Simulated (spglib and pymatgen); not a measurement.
Simulated powder pattern, Fe Kα, λ = 1.93735 Å (kinematic, ideal powder, no thermal factors, no anomalous dispersion; the 14 strongest lines at most, above 1 %, up to 2θ = 90°):

```tsv
2θ (°)	I/Imax (%)
31.91	12
37.02	100
53.35	72
63.53	5.6
66.71	25
78.82	12
87.56	2.5
```

Question: Which structure gives this pattern?
A) HgSe, F-43m (No. 216), a = b = c = 6.1927 Å, α = β = γ = 90.00°
B) LaSe2, P4/nmm, origin choice 1 (No. 129), a = b = 4.2250 Å, c = 8.6949 Å, α = β = γ = 90.00°
C) LaSe, Fm-3m (No. 225), a = b = c = 6.1029 Å, α = β = γ = 90.00°
D) PbSe, Fm-3m (No. 225), a = b = c = 6.1817 Å, α = β = γ = 90.00°

Answer: C, LaSe, Fm-3m (No. 225), a = b = c = 6.1029 Å, α = β = γ = 90.00°

Other candidates: LaSe2, DFT-relaxed, Materials Project mp-1019091; PbSe, DFT-relaxed, Materials Project mp-2201; HgSe, DFT-relaxed, Materials Project mp-820.

Structure: Materials Project mp-1161, relaxed with DFT. Analysis: spglib and pymatgen, 0.01 Å.
